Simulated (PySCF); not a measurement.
Gas-phase reaction: i-Si4H10 ⇌ 2 SiH2 + Si2H6

Method: PySCF energies plus ideal-gas RRHO corrections (1 bar). † marks an energy on the PBE0/def2-TZVP geometry and frequencies; other levels use their own. MP2 freezes the core. 6-31G* has spherical d functions here. All species are closed-shell singlets. B3LYP is the form with VWN-RPA correlation. MP2 isn't extrapolated to the basis-set limit; its ΔH°(298 K) is 476.3 kJ in def2-SVP and 489.3 kJ in def2-TZVPP. The harmonic model lacks anharmonicity and excited electronic states, which grow with temperature; levels with a mode under 35 cm⁻¹ are left out. Internal rotation in i-Si4H10, Si2H6 is treated as a harmonic vibration of one conformer, which makes the entropy rough.

ΔH° and ΔS° at 298 K: B3LYP/6-31G* 436 kJ, 279 J/K; B3LYP/def2-TZVP† 433 kJ, 280 J/K; BLYP/def2-TZVP† 410 kJ, 280 J/K; MP2/def2-TZVPP† 489 kJ, 280 J/K.

**Question.** With the heat capacities included, give log10 K (1 bar) at 500, 1400, 1600, 1800, 2500 K from B3LYP/6-31G*, B3LYP/def2-TZVP†, BLYP/def2-TZVP†, MP2/def2-TZVPP†.

**Answer.** 
```
T (K)  B3LYP/6-31G*  B3LYP/def2-TZVP†  BLYP/def2-TZVP†  MP2/def2-TZVPP†
-----  ------------  ----------------  ---------------  ---------------
500           -31.1             -30.7            -28.3            -36.6
1400           -2.5              -2.3             -1.5             -4.4
1600           -0.6              -0.4              0.3             -2.3
1800            0.8               1.0              1.7             -0.6
2500            4.0               4.1              4.6              2.9
```
